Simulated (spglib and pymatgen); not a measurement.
# DyAl: one structure

```cif
data_Al8Dy8
_chemical_formula_sum 'Dy8 Al8'
_space_group_name_H-M_alt 'P 1'
_space_group_IT_number 1
_cell_length_a 5.81018
_cell_length_b 11.38480
_cell_length_c 5.59806
_cell_angle_alpha 90.000
_cell_angle_beta 90.000
_cell_angle_gamma 90.000
loop_
_space_group_symop_operation_xyz
  'x, y, z'
loop_
_atom_site_label
_atom_site_type_symbol
_atom_site_fract_x
_atom_site_fract_y
_atom_site_fract_z
_atom_site_occupancy
Dy1 Dy 0.09772 0.83272 0.75000 1
Dy2 Dy 0.90228 0.16728 0.25000 1
Dy3 Dy 0.09772 0.66728 0.25000 1
Dy4 Dy 0.90228 0.33272 0.75000 1
Dy5 Dy 0.33740 0.51479 0.75000 1
Dy6 Dy 0.66260 0.48521 0.25000 1
Dy7 Dy 0.33740 0.98521 0.25000 1
Dy8 Dy 0.66260 0.01479 0.75000 1
Al1 Al 0.43178 0.25000 0.00000 1
Al2 Al 0.56822 0.75000 0.00000 1
Al3 Al 0.56822 0.75000 0.50000 1
Al4 Al 0.43178 0.25000 0.50000 1
Al5 Al 0.83719 0.59866 0.75000 1
Al6 Al 0.16281 0.40134 0.25000 1
Al7 Al 0.83719 0.90134 0.25000 1
Al8 Al 0.16281 0.09866 0.75000 1
```

Q: Determine the space group and list the independent atoms.

A: Orthorhombic, point group mmm, Pearson symbol oP16; the primitive cell holds 16 atoms. Sites, in one of the equivalent choices of origin:

Space group Pbcm (No. 57); a = 5.8102 Å, b = 11.3848 Å, c = 5.5981 Å, α = β = γ = 90.00°

```csv
atom,site,symmetry,x,y,z
Dy,4d,..m,0.0977,0.6673,0.2500
Dy,4d,..m,0.6626,0.4852,0.2500
Al,4c,2..,0.4318,0.2500,0.0000
Al,4d,..m,0.1628,0.4013,0.2500
```

Structure: Materials Project mp-433, relaxed with DFT. Analysis: spglib and pymatgen, 0.01 Å.
